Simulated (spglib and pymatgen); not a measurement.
Zr$_{2}$CuSi$_{4}$ in Cmcm

Space group Cmcm (No. 63); a = 3.7076 Å, b = 33.0457 Å, c = 3.6827 Å, α = 90.00°, β = 90.00°, γ = 90.00°

| atom | site | symmetry | x | y | z |
|---|---|---|---|---|---|
| Zr | 4c | m2m | 0.0000 | 0.3239 | 0.2500 |
| Zr | 4c | m2m | 0.0000 | 0.0466 | 0.2500 |
| Si | 4c | m2m | 0.0000 | 0.4761 | 0.2500 |
| Si | 4c | m2m | 0.0000 | 0.6118 | 0.2500 |
| Si | 4c | m2m | 0.0000 | 0.1121 | 0.7500 |
| Si | 4c | m2m | 0.0000 | 0.2029 | 0.2500 |
| Cu | 4c | m2m | 0.0000 | 0.2501 | 0.7500 |

Problem. List all atoms of the conventional cell.

Solution. 28 atoms, in fractional coordinates:

```
atom       x       y       z
----  ------  ------  ------
Zr    0.0000  0.3239  0.2500
Zr    0.0000  0.6761  0.7500
Zr    0.5000  0.1761  0.7500
Zr    0.5000  0.8239  0.2500
Zr    0.0000  0.0466  0.2500
Zr    0.0000  0.9534  0.7500
Zr    0.5000  0.4534  0.7500
Zr    0.5000  0.5466  0.2500
Si    0.0000  0.4761  0.2500
Si    0.0000  0.5239  0.7500
Si    0.5000  0.0239  0.7500
Si    0.5000  0.9761  0.2500
Si    0.0000  0.3882  0.7500
Si    0.0000  0.6118  0.2500
Si    0.5000  0.1118  0.2500
Si    0.5000  0.8882  0.7500
Si    0.0000  0.1121  0.7500
Si    0.0000  0.8879  0.2500
Si    0.5000  0.3879  0.2500
Si    0.5000  0.6121  0.7500
Si    0.0000  0.2029  0.2500
Si    0.0000  0.7971  0.7500
Si    0.5000  0.2971  0.7500
Si    0.5000  0.7029  0.2500
Cu    0.0000  0.2500  0.7500
Cu    0.0000  0.7500  0.2500
Cu    0.5000  0.2500  0.2500
Cu    0.5000  0.7500  0.7500
```

Structure: Materials Project mp-1104732, relaxed with DFT. By spglib and pymatgen, symprec 0.01 Å.
